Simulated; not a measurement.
Consider O vacancy in cubic BaZrO3, neutral cell. Level of theory: PBE, PAW (plane waves to 420 eV).

Settings of the input:

Input for a build of the program from before 0.2:
```yaml
basis:
  ecutwfc: 420
  ecutrho_ratio: 4
  xc_grid: 2
kpoints:
  mp_grid: { grid: [1, 1, 1] }
hamiltonian:
  xc: pbe
  dispersion: none
  pseudopotentials: { kind: paw }
scf:
  occupations: { method: fermi_dirac, width: 0.01 }
  n_bands: 256
  lower_state_search: "off"
neb:
  images: 5
  f_tol: 0.05
  max_iterations: 50
  parallel_images: "off"
```

End of the output, shortened:

```
SCF 241 converged in 8 iterations: F = -141561.448457 eV  dr2 = 1.20e-8
SCF 242 converged in 7 iterations: F = -141561.748242 eV  dr2 = 4.11e-8
NEB iter  48: max|band force component| = 2.345e-1 eV/Å  barrier→ = 1.7625 eV  barrier← = 1.3787 eV  CI = image 3  Δτ_max = 0.0465 Å  (37 SCF iters)
SCF 243 converged in 8 iterations: F = -141561.941794 eV  dr2 = 9.49e-8
SCF 244 converged in 7 iterations: F = -141561.437164 eV  dr2 = 4.26e-8
SCF 245 converged in 8 iterations: F = -141560.410069 eV  dr2 = 6.47e-9
SCF 246 converged in 8 iterations: F = -141561.489459 eV  dr2 = 7.66e-8
SCF 247 converged in 8 iterations: F = -141561.755419 eV  dr2 = 1.48e-8
NEB iter  49: max|band force component| = 2.699e-1 eV/Å  barrier→ = 1.7569 eV  barrier← = 1.3731 eV  CI = image 3  Δτ_max = 0.0925 Å  (39 SCF iters)
SCF 248 converged in 9 iterations: F = -141561.977549 eV  dr2 = 3.13e-8
SCF 249 converged in 8 iterations: F = -141561.503451 eV  dr2 = 1.92e-8
SCF 250 converged in 8 iterations: F = -141560.414502 eV  dr2 = 4.61e-9
SCF 251 converged in 9 iterations: F = -141561.523449 eV  dr2 = 5.16e-8
SCF 252 converged in 9 iterations: F = -141561.755262 eV  dr2 = 3.92e-8
NEB iter  50: max|band force component| = 3.416e-1 eV/Å  barrier→ = 1.7525 eV  barrier← = 1.3687 eV  CI = image 3  Δτ_max = 0.0466 Å  (43 SCF iters)
Free energy (F): -141561.755262 eV
Harris-Foulkes:  -141561.755262 eV  (|F-HF|=2.56e-8)
Internal energy: -141561.755262 eV  (E = F + TS)
E sigma→0 (E₀):  -141561.755262 eV
Fermi energy:    12.524945 eV
  max |Σ_I F_I| component: 6.39e-5 eV/Å
  band table: 256 bands, the self-consistency loop's own, not solved further and not probed for missing levels
```

Question: The run ended here. Did the program accept it as a result?

Answer: No. It said: NEB band did not converge after 50 iterations: max|band force component| = 3.42e-1 eV/Å (threshold 5.0e-2); raise `neb.max_iterations` in a new run, which can start from the last band evaluated (`neb.initial_path`, with `crystal.atoms` and `neb.final_atoms` set to its first and last images), add images, or start from endpoints closer to local minima.
